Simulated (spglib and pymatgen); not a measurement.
TiGaNi6 structure problem

TiGaNi$_{6}$: tetragonal, a = 3.5651 Å, b = 3.5651 Å, c = 7.0460 Å, α = 90.00°, β = 90.00°, γ = 90.00°.

Give the spacings of the planes (232) and (210) and the angle between them.

d(232) = 0.952 Å, d(210) = 1.594 Å, angle between normals 33.3°; both lie in the zone [-1 2 -2].

Compute d for (1 -2 1) and (332) and their interplanar angle.

d(1 -2 1) = 1.555 Å, d(332) = 0.817 Å, angle between normals 104.4°; both lie in the zone [-7 1 9].

Give the spacings of the planes (2 -1 1) and (133) and the angle between them.

d(2 -1 1) = 1.555 Å, d(133) = 1.016 Å, angle between normals 91.7°; both lie in the zone [-6 -5 7].

The structure is the DFT-relaxed one (GGA, GGA+U or r2SCAN) of Materials Project entry mp-1216876. (spglib and pymatgen; tolerance 0.01 Å.)
